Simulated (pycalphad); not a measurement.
All values are pycalphad results on the COST 507 light-alloy database (1999) (1 atm), not direct measurements. The data set is of 1999 and partly superseded. Amounts are mole fractions of atoms. Diffusion is slow at the low end, where real alloys seldom reach equilibrium.

Problem. Give the equilibrium state of Mg-5.003Al-0.4337Li (wt.%) at 450 K.

Solution. 
```
T = 450.00 K, P = 101325 Pa, N = 1 mol of atoms
G = -16224 J/mol, H = 3578 J/mol, S = 44.01 J/(mol K)  (SER reference)
chemical potentials (J/mol): Mg -15644, Al -19827, Li -41617
phase             fraction      x(Mg)      x(Al)      x(Li)
HCP_A3              0.9502     0.9731     0.0231     0.0038
ALMG_GAMMA          0.0264     0.5864     0.4136       none
ALLI                0.0234     0.0016     0.5083     0.4901
```

Problem. Give the equilibrium state of Mg-5.003Al-0.4337Li (wt.%) at 825 K.

Solution. HCP_A3, fraction 1.000, with 5.0 Al, 0.43 Li wt.%; LIQUID, fraction 0.000, with 17.4 Al, 0.72 Li wt.%.

Database names, with the compositions (at.%) that they take in these runs: ALLI: Al 51 Li 49; ALMG_GAMMA: Mg 59 Al 41. HCP_A3 is hcp. An entry "none" or "no" means that the model of the phase leaves that element out.
